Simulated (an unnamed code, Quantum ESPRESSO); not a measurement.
# 1T-HgClI, 1 layer: response to a perpendicular field, part 4 of 5

Wanted: polarisability and gap of 1T-HgClI, 1 layer against a perpendicular field.

Quantum ESPRESSO 7.5; plane-wave DFT, PBE, PseudoDojo norm-conserving pseudopotentials; geometry and cross-check by the unnamed code with PAW datasets.

So far. Step 6 (Self-consistent run: field 0.1 V/Å): The dipole goes from -0.0699 to -0.0293 e Å, 0.4060 e Å per V/Å. Step 7 (Electrostatic potential): The slope in the vacuum is 0.100 eV/Å for an applied 0.10 V/Å, as it should be.

### Step 8. Self-consistent run: field 0.2 V/Å

File f2.in:

```
&control
  prefix = 'f2'
  outdir = './out'
  pseudo_dir = './pseudo'
  calculation = 'scf'
  tprnfor = .true.
  tefield = .true.
  dipfield = .true.
/
&system
  ibrav = 0
  nat = 3
  ntyp = 3
  ecutwfc = 62
  ecutrho = 248
  occupations = 'smearing'
  smearing = 'fd'
  degauss = 0.004
  edir = 3
  emaxpos = 0.97
  eopreg = 0.04
  eamp = 0.00388938
/
&electrons
  conv_thr = 1e-09
  mixing_beta = 0.4
  electron_maxstep = 120
  mixing_mode = 'plain'
  startingpot = 'file'
/
ATOMIC_SPECIES
  I   126.9045  I.dojo-sr-pbe-0.4.1-standard.upf
  Hg  200.5920  Hg.dojo-sr-pbe-0.4.1-standard.upf
  Cl  35.4500  Cl.dojo-sr-pbe-0.4.1-standard.upf
CELL_PARAMETERS angstrom
  4.20710506402991 0.00000000000000 -0.00000000000000
  -2.10355253201495 3.64345986184006 -0.00000000000000
  -0.00000000000000 -0.00000000000000 19.90561011980000
ATOMIC_POSITIONS crystal
  I   0.666666666667 0.333333333333 0.422543808421
  Hg  0.000000000000 0.000000000000 0.512047240533
  Cl  0.333333333333 0.666666666667 0.581267571946
K_POINTS automatic
  12 12 1 0 0 0
```

Started as:

```bash
cp -r out/f0.save out/f2.save
OMP_NUM_THREADS=1 mpirun -n 4 pw.x -nk 4 -in f2.in > f2.out
```

The program printed:

```text
[banner, memory and clock lines left out]
Program PWSCF v.7.5 starts
[...]
number of electrons       =        34.00
     number of Kohn-Sham states=           21
     kinetic-energy cutoff     =      62.0000  Ry
     charge density cutoff     =     248.0000  Ry
[...]
number of k points=    74  Fermi-Dirac smearing, width (Ry)=  0.0040
[...]
Dense  grid:   135789 G-vectors     FFT dimensions: (  40,  40, 192)
     The initial density is read from file :
[...]
Starting wfcs are   18 randomized atomic wfcs +    3 random wfcs
[...]
estimated scf accuracy    <       0.01968872 Ry
[...]
estimated scf accuracy    <       0.05847596 Ry
[...]
estimated scf accuracy    <       0.00004393 Ry
[...]
estimated scf accuracy    <       0.00000699 Ry
[...]
estimated scf accuracy    <       0.00000079 Ry
[...]
estimated scf accuracy    <       0.00000006 Ry
[...]
estimated scf accuracy    <          3.5E-09 Ry
[...]
estimated scf accuracy    <          1.8E-09 Ry
[...]
Computed dipole along edir(3) :
        Dipole                0.0216 Ry au,          0.0550 Debye
        Dipole field          0.0001 Ry au,
        E field amplitude [Ha a.u.]:  3.8894E-03
        Potential amp.        0.2714 Ry
        Total length         36.1115 bohr
[...]
the Fermi energy is    -2.1343 ev
!    total energy              =    -391.99367173 Ry
     estimated scf accuracy    <          1.0E-10 Ry
     smearing contrib. (-TS)   =      -0.00000000 Ry
     internal energy E=F+TS    =    -391.99367172 Ry
[...]
one-electron contribution =   -1277.50717401 Ry
     hartree contribution      =     635.47929030 Ry
     xc contribution           =     -72.05871362 Ry
     ewald contribution        =     322.09309113 Ry
     electric field correction =      -0.00016553 Ry
     convergence has been achieved in   9 iterations
[...]
Total force =     0.004209     Total SCF correction =     0.000086
[...]
```

Read from the output:

```
free energy                          : -5333.3456 eV
Fermi energy                         : -2.134 eV
dipole along the normal              : 0.01145 e·Å
valence top, on the run's zero       : -2.961 eV
conduction bottom, on the run's zero : -1.360 eV
gap by band count                    : 1.601 eV
```

The dipole goes from -0.0699 to 0.0115 e Å, 0.4066 e Å per V/Å.

### Step 9. Electrostatic potential

File f2.pot.in:

```
&inputpp
  prefix = 'f2'
  outdir = './out'
  filplot = 'f2.pot.dat'
  plot_num = 11
/
```

Started as:

```bash
OMP_NUM_THREADS=1 mpirun -n 4 pp.x -in f2.pot.in > f2.pot.out
```

This step gave:

* slope of the potential above: 0.2000 eV/Å
* upper vacuum line continued to the top atoms, over the valence top: 6.799 eV
* slope of the potential below: 0.2000 eV/Å
* lower vacuum line continued to the bottom atoms, over the valence top: 6.302 eV

The slope in the vacuum is 0.200 eV/Å for an applied 0.20 V/Å, as it should be.

### Step 10. Band structure: field 0.2 V/Å

File f2.bands.in:

```
&control
  prefix = 'f2.bands'
  outdir = './out'
  pseudo_dir = './pseudo'
  calculation = 'bands'
  tefield = .true.
  dipfield = .true.
/
&system
  ibrav = 0
  nat = 3
  ntyp = 3
  ecutwfc = 62
  ecutrho = 248
  occupations = 'smearing'
  smearing = 'fd'
  degauss = 0.004
  edir = 3
  emaxpos = 0.97
  eopreg = 0.04
  eamp = 0.00388938
  nbnd = 23
/
&electrons
  conv_thr = 1e-07
  mixing_beta = 0.4
  electron_maxstep = 120
  mixing_mode = 'local-TF'
/
ATOMIC_SPECIES
  I   126.9045  I.dojo-sr-pbe-0.4.1-standard.upf
  Hg  200.5920  Hg.dojo-sr-pbe-0.4.1-standard.upf
  Cl  35.4500  Cl.dojo-sr-pbe-0.4.1-standard.upf
CELL_PARAMETERS angstrom
  4.20710506402991 0.00000000000000 -0.00000000000000
  -2.10355253201495 3.64345986184006 -0.00000000000000
  -0.00000000000000 -0.00000000000000 19.90561011980000
ATOMIC_POSITIONS crystal
  I   0.666666666667 0.333333333333 0.422543808421
  Hg  0.000000000000 0.000000000000 0.512047240533
  Cl  0.333333333333 0.666666666667 0.581267571946
K_POINTS crystal_b
4
  0.0000000000 0.0000000000 0.0000000000 14
  0.5000000000 0.0000000000 0.0000000000 14
  0.3333333333 0.3333333333 0.0000000000 14
  0.0000000000 0.0000000000 0.0000000000 1
```

Started as:

```bash
cp -r out/f2.save out/f2.bands.save
cp out/f2.xml out/f2.bands.xml
OMP_NUM_THREADS=1 mpirun -n 4 pw.x -nk 4 -in f2.bands.in > f2.bands.out
```

The program printed:

```text
[banner, memory and clock lines left out]
Program PWSCF v.7.5 starts
[citation notice left out]

[...]
bravais-lattice index     =            0
     lattice parameter (alat)  =       7.9503  a.u.
     unit-cell volume          =    2059.0621 (a.u.)^3
     number of atoms/cell      =            3
     number of atomic types    =            3
     number of electrons       =        34.00
     number of Kohn-Sham states=           23
     kinetic-energy cutoff     =      62.0000  Ry
     charge density cutoff     =     248.0000  Ry
     Exchange-correlation= PBE
                           (   1   4   3   4   0   0   0)

[...]
PseudoPot. # 1 for I  read from file:
     ./pseudo/I.dojo-sr-pbe-0.4.1-standard.upf
     Pseudo is Norm-conserving + core correction, Zval =  7.0
     Generated using ONCVPSP code by D. R. Hamann
     Using radial grid of 1196 points,  6 beta functions with:
                l(1) =   0
                l(2) =   0
                l(3) =   1
                l(4) =   1
                l(5) =   2
                l(6) =   2

     PseudoPot. # 2 for Hg read from file:
     ./pseudo/Hg.dojo-sr-pbe-0.4.1-standard.upf
     Pseudo is Norm-conserving + core correction, Zval = 20.0
     Generated using ONCVPSP code by D. R. Hamann
     Using radial grid of 1262 points,  7 beta functions with:
                l(1) =   0
                l(2) =   0
                l(3) =   1
                l(4) =   1
                l(5) =   2
                l(6) =   2
                l(7) =   3

     PseudoPot. # 3 for Cl read from file:
     ./pseudo/Cl.dojo-sr-pbe-0.4.1-standard.upf
     Pseudo is Norm-conserving + core correction, Zval =  7.0
     Generated using ONCVPSP code by D. R. Hamann
     Using radial grid of 1028 points,  6 beta functions with:
                l(1) =   0
                l(2) =   0
                l(3) =   1
                l(4) =   1
                l(5) =   2
                l(6) =   2

     atomic species   valence    mass     pseudopotential
     I                 7.00   126.90450     I ( 1.00)
     Hg               20.00   200.59200     Hg( 1.00)
     Cl                7.00    35.45000     Cl( 1.00)

     No symmetry found

[...]
number of k points=    43  Fermi-Dirac smearing, width (Ry)=  0.0040
[...]
Dense  grid:   135789 G-vectors     FFT dimensions: (  40,  40, 192)

     The potential is recalculated from file :
     ./out/f2.bands.save/charge-density

     Adding external electric field

     Computed dipole along edir(3) :
        Dipole                0.0216 Ry au,          0.0550 Debye
        Dipole field          0.0001 Ry au,

        E field amplitude [Ha a.u.]:  3.8894E-03
        Potential amp.        0.2714 Ry
        Total length         36.1115 bohr

     Starting wfcs are   18 randomized atomic wfcs +    5 random wfcs

     Band Structure Calculation
     Davidson diagonalization with overlap

     ethr =  2.94E-10,  avg # of iterations = 50.0

     End of band structure calculation

          k = 0.0000 0.0000 0.0000 ( 16859 PWs)   bands (ev):

  -116.7488 -65.0867 -65.0867 -65.0862 -16.9790 -14.8543  -8.9263  -8.9263
    -8.7205  -8.4542  -8.4542  -6.5801  -4.3734  -4.3734  -4.2446  -2.9605
    -2.9605  -1.3596   1.7336   2.2429   3.2965   3.9730   3.9730

          k = 0.0357 0.0206 0.0000 ( 16875 PWs)   bands (ev):

  -116.7488 -65.0867 -65.0867 -65.0862 -16.9769 -14.8504  -8.9238  -8.9237
    -8.7163  -8.4556  -8.4545  -6.5858  -4.3968  -4.3796  -4.2391  -3.0105
    -2.9676  -1.3274   1.7812   2.2543   3.2964   3.8722   3.9936

[...]
```

Band numbers count within the set of bands kept for display. The electronic bands at the labelled points (eV, zero at the highest filled level of the SCF mesh; v1 is the highest filled band, c1 the lowest empty one):

| point | v4 | v3 | v2 | v1 | c1 | c2 | c3 | c4 |
| --- | --- | --- | --- | --- | --- | --- | --- | --- |
| Γ | -1.41 | -1.28 | 0.00 | 0.00 | 1.60 | 4.69 | 5.20 | 6.26 |
| halfway | -1.70 | -1.40 | -0.93 | -0.22 | 2.11 | 5.19 | 5.87 | 6.63 |
| M | -2.05 | -1.84 | -0.64 | -0.34 | 1.69 | 5.32 | 6.73 | 7.26 |
| halfway | -2.29 | -1.88 | -0.77 | -0.57 | 1.98 | 6.00 | 6.69 | 7.15 |
| K | -2.36 | -2.23 | -0.99 | -0.56 | 2.15 | 6.20 | 6.87 | 7.45 |
| halfway | -2.07 | -1.37 | -0.85 | -0.48 | 2.19 | 5.61 | 6.03 | 6.63 |
| Γ | -1.41 | -1.28 | 0.00 | 0.00 | 1.60 | 4.69 | 5.20 | 6.26 |

Upper empty bands that drop with the field can be states of the vacuum, held by the sawtooth; they depend on the cell's width.

Along this path the valence top lies at Γ and the conduction bottom at Γ.

### Step 11. Self-consistent run: field -0.2 V/Å

f3.in is the input of step 8 with these lines changed:

```diff
@@ -1,3 +1,3 @@
 &control
-  prefix = 'f2'
+  prefix = 'f3'
   outdir = './out'
@@ -21,3 +21,3 @@
   eopreg = 0.04
-  eamp = 0.00388938
+  eamp = -0.00388938
 /
```

Started as:

```bash
cp -r out/f0.save out/f3.save
OMP_NUM_THREADS=1 mpirun -n 4 pw.x -nk 4 -in f3.in > f3.out
```

The program printed:

```text
[banner, memory and clock lines left out]
Program PWSCF v.7.5 starts
[...]
number of electrons       =        34.00
     number of Kohn-Sham states=           21
     kinetic-energy cutoff     =      62.0000  Ry
     charge density cutoff     =     248.0000  Ry
[...]
number of k points=    74  Fermi-Dirac smearing, width (Ry)=  0.0040
[...]
Dense  grid:   135789 G-vectors     FFT dimensions: (  40,  40, 192)
     The initial density is read from file :
[...]
Starting wfcs are   18 randomized atomic wfcs +    3 random wfcs
[...]
estimated scf accuracy    <       0.02000566 Ry
[...]
estimated scf accuracy    <       0.05750205 Ry
[...]
estimated scf accuracy    <       0.00005943 Ry
[...]
estimated scf accuracy    <       0.00000593 Ry
[...]
estimated scf accuracy    <       0.00000068 Ry
[...]
estimated scf accuracy    <       0.00000009 Ry
[...]
estimated scf accuracy    <       0.00000001 Ry
[...]
estimated scf accuracy    <          1.2E-09 Ry
[...]
Computed dipole along edir(3) :
        Dipole               -0.2854 Ry au,         -0.7255 Debye
        Dipole field         -0.0017 Ry au,
        E field amplitude [Ha a.u.]: -3.8894E-03
        Potential amp.       -0.1551 Ry
        Total length         36.1115 bohr
[...]
the Fermi energy is    -2.1041 ev
!    total energy              =    -391.99572537 Ry
     estimated scf accuracy    <          2.1E-10 Ry
     smearing contrib. (-TS)   =      -0.00000000 Ry
     internal energy E=F+TS    =    -391.99572536 Ry
[...]
one-electron contribution =   -1277.76722171 Ry
     hartree contribution      =     635.74184247 Ry
     xc contribution           =     -72.06171422 Ry
     ewald contribution        =     322.09309113 Ry
     electric field correction =      -0.00172303 Ry
     convergence has been achieved in   9 iterations
[...]
Total force =     0.003304     Total SCF correction =     0.000110
[...]
```

Read from the output:

- free energy: -5333.3735 eV
- Fermi energy: -2.104 eV
- dipole along the normal: -0.1510 e·Å
- valence top, on the run's zero: -2.907 eV
- conduction bottom, on the run's zero: -1.348 eV
- gap by band count: 1.559 eV

The dipole goes from -0.0699 to -0.1510 e Å, 0.4059 e Å per V/Å.

### Step 12. Potential by pp.x

File f3.pot.in:

```
&inputpp
  prefix = 'f3'
  outdir = './out'
  filplot = 'f3.pot.dat'
  plot_num = 11
/
```

Started as:

```bash
OMP_NUM_THREADS=1 mpirun -n 4 pp.x -in f3.pot.in > f3.pot.out
```

Numbers from this step:

```
slope of the potential above                                          : -0.2000 eV/Å
upper vacuum line continued to the top atoms, over the valence top    : 6.976 eV
slope of the potential below                                          : -0.2000 eV/Å
lower vacuum line continued to the bottom atoms, over the valence top : 5.825 eV
```

The slope in the vacuum is -0.200 eV/Å for an applied -0.20 V/Å, as it should be.

Each curve counts from the valence top of its own run.

The runs together. The potential energy by z:

| z (Å) | potential at 0 V/Å (eV) | potential at 0.1 V/Å (eV) | potential at 0.2 V/Å (eV) | potential at -0.2 V/Å (eV) |
| --- | --- | --- | --- | --- |
| 0 | 6.27 | 5.92 | 5.58 | 6.96 |
| 1 | 6.06 | 5.44 | 4.82 | 7.31 |
| 2 | 6.06 | 5.54 | 5.02 | 7.11 |
| 3 | 6.06 | 5.64 | 5.22 | 6.91 |
| 4 | 6.06 | 5.74 | 5.42 | 6.71 |
| 5 | 6.06 | 5.84 | 5.62 | 6.51 |
| 6 | 6.02 | 5.89 | 5.77 | 6.27 |
| 7 | 5.24 | 5.20 | 5.16 | 5.32 |
| 8 | -4.21 | -4.22 | -4.22 | -4.20 |
| 9 | -2.79 | -2.79 | -2.79 | -2.80 |
| 10 | -12.1 | -12.1 | -12.1 | -12.1 |
| 11 | -1.84 | -1.81 | -1.79 | -1.89 |
| 12 | 0.141 | 0.186 | 0.232 | 0.0500 |
| 13 | 6.62 | 6.73 | 6.83 | 6.41 |
| 14 | 6.88 | 7.08 | 7.28 | 6.48 |
| 15 | 6.89 | 7.18 | 7.48 | 6.29 |
| 16 | 6.89 | 7.29 | 7.68 | 6.09 |
| 17 | 6.89 | 7.39 | 7.88 | 5.89 |
| 18 | 6.89 | 7.49 | 8.08 | 5.69 |
| 19 | 6.89 | 7.59 | 8.28 | 5.49 |

### Step 13. Band structure: field -0.2 V/Å

f3.bands.in is the input of step 10 with these lines changed:

```diff
@@ -1,3 +1,3 @@
 &control
-  prefix = 'f2.bands'
+  prefix = 'f3.bands'
   outdir = './out'
@@ -20,3 +20,3 @@
   eopreg = 0.04
-  eamp = 0.00388938
+  eamp = -0.00388938
   nbnd = 23
```

Started as:

```bash
cp -r out/f3.save out/f3.bands.save
cp out/f3.xml out/f3.bands.xml
OMP_NUM_THREADS=1 mpirun -n 4 pw.x -nk 4 -in f3.bands.in > f3.bands.out
```

The program printed:

```text
[banner, memory and clock lines left out]
Program PWSCF v.7.5 starts
[citation notice left out]

[...]
bravais-lattice index     =            0
     lattice parameter (alat)  =       7.9503  a.u.
     unit-cell volume          =    2059.0621 (a.u.)^3
     number of atoms/cell      =            3
     number of atomic types    =            3
     number of electrons       =        34.00
     number of Kohn-Sham states=           23
     kinetic-energy cutoff     =      62.0000  Ry
     charge density cutoff     =     248.0000  Ry
     Exchange-correlation= PBE
                           (   1   4   3   4   0   0   0)

[...]
PseudoPot. # 1 for I  read from file:
     ./pseudo/I.dojo-sr-pbe-0.4.1-standard.upf
     Pseudo is Norm-conserving + core correction, Zval =  7.0
     Generated using ONCVPSP code by D. R. Hamann
     Using radial grid of 1196 points,  6 beta functions with:
                l(1) =   0
                l(2) =   0
                l(3) =   1
                l(4) =   1
                l(5) =   2
                l(6) =   2

     PseudoPot. # 2 for Hg read from file:
     ./pseudo/Hg.dojo-sr-pbe-0.4.1-standard.upf
     Pseudo is Norm-conserving + core correction, Zval = 20.0
     Generated using ONCVPSP code by D. R. Hamann
     Using radial grid of 1262 points,  7 beta functions with:
                l(1) =   0
                l(2) =   0
                l(3) =   1
                l(4) =   1
                l(5) =   2
                l(6) =   2
                l(7) =   3

     PseudoPot. # 3 for Cl read from file:
     ./pseudo/Cl.dojo-sr-pbe-0.4.1-standard.upf
     Pseudo is Norm-conserving + core correction, Zval =  7.0
     Generated using ONCVPSP code by D. R. Hamann
     Using radial grid of 1028 points,  6 beta functions with:
                l(1) =   0
                l(2) =   0
                l(3) =   1
                l(4) =   1
                l(5) =   2
                l(6) =   2

     atomic species   valence    mass     pseudopotential
     I                 7.00   126.90450     I ( 1.00)
     Hg               20.00   200.59200     Hg( 1.00)
     Cl                7.00    35.45000     Cl( 1.00)

     No symmetry found

[...]
number of k points=    43  Fermi-Dirac smearing, width (Ry)=  0.0040
[...]
Dense  grid:   135789 G-vectors     FFT dimensions: (  40,  40, 192)

     The potential is recalculated from file :
     ./out/f3.bands.save/charge-density

     Adding external electric field

     Computed dipole along edir(3) :
        Dipole               -0.2854 Ry au,         -0.7255 Debye
        Dipole field         -0.0017 Ry au,

        E field amplitude [Ha a.u.]: -3.8894E-03
        Potential amp.       -0.1551 Ry
        Total length         36.1115 bohr

     Starting wfcs are   18 randomized atomic wfcs +    5 random wfcs

     Band Structure Calculation
     Davidson diagonalization with overlap

     ethr =  2.94E-10,  avg # of iterations = 52.8

     End of band structure calculation

          k = 0.0000 0.0000 0.0000 ( 16859 PWs)   bands (ev):

  -116.7482 -65.0866 -65.0859 -65.0859 -17.0518 -14.7972  -8.9300  -8.9300
    -8.7257  -8.4551  -8.4551  -6.5763  -4.4388  -4.4388  -4.2729  -2.9074
    -2.9074  -1.3484   1.7570   3.0275   3.2570   3.9646   3.9748

          k = 0.0357 0.0206 0.0000 ( 16875 PWs)   bands (ev):

  -116.7482 -65.0866 -65.0859 -65.0859 -17.0497 -14.7933  -8.9275  -8.9273
    -8.7216  -8.4565  -8.4554  -6.5825  -4.4610  -4.4447  -4.2675  -2.9577
    -2.9147  -1.3169   1.8058   3.0356   3.2521   3.8496   3.9952

[...]
```

Band numbers count within the set of bands kept for display. Electronic bands along the path, in eV, zero at the highest filled level of the SCF mesh; v1 is the highest filled band, c1 the lowest empty one:

| point | v4 | v3 | v2 | v1 | c1 | c2 | c3 | c4 |
| --- | --- | --- | --- | --- | --- | --- | --- | --- |
| Γ | -1.53 | -1.37 | 0.00 | 0.00 | 1.56 | 4.66 | 5.93 | 6.16 |
| halfway | -1.81 | -1.46 | -0.96 | -0.23 | 2.06 | 5.21 | 6.38 | 6.62 |
| M | -2.14 | -1.92 | -0.66 | -0.36 | 1.64 | 5.29 | 6.85 | 7.33 |
| halfway | -2.37 | -1.96 | -0.81 | -0.59 | 1.93 | 5.97 | 6.75 | 7.19 |
| K | -2.44 | -2.29 | -1.05 | -0.57 | 2.11 | 6.21 | 6.88 | 7.41 |
| halfway | -2.15 | -1.46 | -0.87 | -0.50 | 2.14 | 5.71 | 6.18 | 6.88 |
| Γ | -1.53 | -1.37 | 0.00 | 0.00 | 1.56 | 4.66 | 5.93 | 6.16 |

Upper empty bands that drop with the field can be states of the vacuum, held by the sawtooth; they depend on the cell's width.

Along this path the valence top lies at Γ and the conduction bottom at Γ.

(Part 4 of 5 ends here.)

[Logs are printed without paths, hosts, clocks, repeated set-up lines and the standing remarks that a program may print on its own settings, such as how far it seeks lower states.]

[Hosts, paths, dates, database ids (printed as entryN), source tags and the programs' standing remarks are cut or masked in the printed files.]

[Maps of the electrostatic potential energy from the unnamed code leave out the sawtooth potential of an applied field or a dipole correction, so their vacuum need not be flat; planar profiles and work functions include it.]
